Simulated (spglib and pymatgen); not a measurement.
## AlCu4: one structure

The cell below is in an arbitrary setting: basis, origin, orientation and order of atoms are not standard.

```
AlCu4
1.0
    6.24357     0.00000     6.24357
   -6.24357     6.24357    -6.24357
    0.00000     0.00000     6.24357
Al Cu
4 16
Direct
  0.88768   0.69592   0.89020
  0.50590   0.19592   0.15376
  0.00590   0.31414   0.27198
  0.62412   0.81414   0.77198
  0.08075   0.45499   0.94585
  0.25462   0.80379   0.94691
  0.42955   0.62992   0.42318
  0.50590   0.56411   0.89014
  0.68083   0.55507   0.34833
  0.83097   0.95499   0.09811
  0.43105   0.05507   0.69563
  0.83203   0.12992   0.62078
  0.67977   0.38014   0.52326
  0.62406   0.06411   0.15382
  0.08225   0.88014   0.52070
  0.15710   0.20627   0.69713
  0.35470   0.30379   0.09705
  0.00590   0.94595   0.27198
  0.88774   0.44595   0.77198
  0.25718   0.70627   0.34683
```

Problem. Determine the space group and list the independent atoms.

Solution. Cubic, point group 23, Pearson symbol cP20; the primitive cell holds 20 atoms. Sites, in one of the equivalent choices of origin:

Space group P2₁3 (No. 198); a = b = c = 6.2436 Å, α = β = γ = 90.00°

```csv
atom,site,symmetry,x,y,z
Al,4a,.3.,0.0591,0.0591,0.0591
Cu,4a,.3.,0.6909,0.6909,0.6909
Cu,12b,1,0.1251,0.2000,0.4512
```

Coordinates from mp-1182885 of the Materials Project (computed, not measured). Worked out with spglib and pymatgen to 0.01 Å.
